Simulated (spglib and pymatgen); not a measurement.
Cs4KLiGa2F12: one structure

```
CELL_PARAMETERS angstrom
      3.21715     1.85742    10.41379
     -3.21715     1.85742    10.41379
      0.00000    -3.71484    10.41379
ATOMIC_POSITIONS crystal
  K  0.00000 0.00000 0.00000
  Cs 0.28556 0.28556 0.28556
  Cs 0.71444 0.71444 0.71444
  Cs 0.86700 0.86700 0.86700
  Cs 0.13300 0.13300 0.13300
  Li 0.50000 0.50000 0.50000
  Ga 0.41563 0.41563 0.41563
  Ga 0.58437 0.58437 0.58437
  F  0.76113 0.76113 0.33245
  F  0.23887 0.23887 0.66755
  F  0.33245 0.76113 0.76113
  F  0.66755 0.23887 0.23887
  F  0.76113 0.33245 0.76113
  F  0.23887 0.66755 0.23887
  F  0.40809 0.81805 0.40809
  F  0.59191 0.18195 0.59191
  F  0.40809 0.40809 0.81805
  F  0.59191 0.59191 0.18195
  F  0.81805 0.40809 0.40809
  F  0.18195 0.59191 0.59191
```

Question: Give the reciprocal lattice vectors (with 2π) and the volume of the Brillouin zone.

Answer: rows in 1/Å:
```
 0.9765   0.5638   0.2011
-0.9765   0.5638   0.2011
 0.0000  -1.1276   0.2011
```

Zone volume 0.6644 Å⁻³.

Question: Reduce the Γ-centred 6×6×6 Monkhorst–Pack mesh by symmetry and time reversal: how many points are left?

Answer: 32 of 216.

Coordinates from mp-15079 of the Materials Project (computed, not measured). Worked out with spglib and pymatgen to 0.01 Å.
